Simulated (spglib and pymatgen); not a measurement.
Space group Pnnm (No. 58); a = 4.5928 Å, b = 5.3317 Å, c = 2.9374 Å, α = β = γ = 90.00°

```
atom  site  symmetry       x       y       z
----  ----  --------  ------  ------  ------
Mn      2a     ..2/m  0.0000  0.0000  0.0000
B       4g       ..m  0.1648  0.6301  0.0000
B       4g       ..m  0.2363  0.3156  0.0000
```

Task: List all atoms of the conventional cell.

Result: 10 atoms, in fractional coordinates:

```csv
atom,x,y,z
Mn,0.0000,0.0000,0.0000
Mn,0.5000,0.5000,0.5000
B,0.1648,0.6301,0.0000
B,0.3352,0.1301,0.5000
B,0.6648,0.8699,0.5000
B,0.8352,0.3699,0.0000
B,0.2363,0.3156,0.0000
B,0.2637,0.8156,0.5000
B,0.7363,0.1844,0.5000
B,0.7637,0.6844,0.0000
```

The structure is the DFT-relaxed one (GGA, GGA+U or r2SCAN) of Materials Project entry mp-1078253. Worked out with spglib and pymatgen to 0.01 Å.
